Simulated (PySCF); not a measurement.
Gas-phase reaction: 4 Ag + 2 CCl4 ⇌ 4 AgCl + C2Cl4

Energies from PySCF, thermal terms from the rigid-rotor harmonic-oscillator model, ideal gas at 1 bar. † marks an energy on the PBE0/def2-TZVP geometry and frequencies. CCSD(T) freezes the core. Open shells (unrestricted): Ag (multiplicity 2); the rest are closed-shell singlets. Ag: scalar-relativistic def2 core potential, no spin-orbit coupling. CCSD(T) isn't extrapolated to the basis-set limit; its ΔH°(298 K) is -566.6 kJ in def2-SVP and -558.8 kJ in def2-TZVPP. The harmonic model lacks anharmonicity and excited electronic states, which grow with temperature; levels with a mode under 35 cm⁻¹ are left out. Soft modes under 120 cm⁻¹ make the harmonic entropy rough for C2Cl4.

ΔH° and ΔS° at 298 K: BLYP/def2-TZVP† -531 kJ, 14 J/K; CCSD(T)/def2-TZVPP† -559 kJ, 14 J/K; HF/def2-TZVP† -527 kJ, 14 J/K; PBE0/def2-QZVP† -556 kJ, 14 J/K; PBE0/def2-SVP† -552 kJ, 14 J/K; ωB97M-V/def2-TZVP† -607 kJ, 14 J/K.

Question: With the heat capacities included, give log10 K (1 bar) at 500, 600, 800, 1000, 1800 K from BLYP/def2-TZVP†, CCSD(T)/def2-TZVPP†, HF/def2-TZVP†, PBE0/def2-QZVP†, PBE0/def2-SVP†, ωB97M-V/def2-TZVP†.

Answer: 
```json
[
 {"T (K)": "500", "BLYP/def2-TZVP†": "56.1", "CCSD(T)/def2-TZVPP†": "59.0", "HF/def2-TZVP†": "55.7", "PBE0/def2-QZVP†": "58.7", "PBE0/def2-SVP†": "58.3", "ωB97M-V/def2-TZVP†": "64.0"},
 {"T (K)": "600", "BLYP/def2-TZVP†": "46.8", "CCSD(T)/def2-TZVPP†": "49.2", "HF/def2-TZVP†": "46.5", "PBE0/def2-QZVP†": "49.0", "PBE0/def2-SVP†": "48.7", "ωB97M-V/def2-TZVP†": "53.4"},
 {"T (K)": "800", "BLYP/def2-TZVP†": "35.1", "CCSD(T)/def2-TZVPP†": "36.9", "HF/def2-TZVP†": "34.8", "PBE0/def2-QZVP†": "36.7", "PBE0/def2-SVP†": "36.5", "ωB97M-V/def2-TZVP†": "40.1"},
 {"T (K)": "1000", "BLYP/def2-TZVP†": "28.0", "CCSD(T)/def2-TZVPP†": "29.5", "HF/def2-TZVP†": "27.8", "PBE0/def2-QZVP†": "29.3", "PBE0/def2-SVP†": "29.1", "ωB97M-V/def2-TZVP†": "32.0"},
 {"T (K)": "1800", "BLYP/def2-TZVP†": "15.3", "CCSD(T)/def2-TZVPP†": "16.1", "HF/def2-TZVP†": "15.2", "PBE0/def2-QZVP†": "16.0", "PBE0/def2-SVP†": "15.9", "ωB97M-V/def2-TZVP†": "17.5"}
]
```
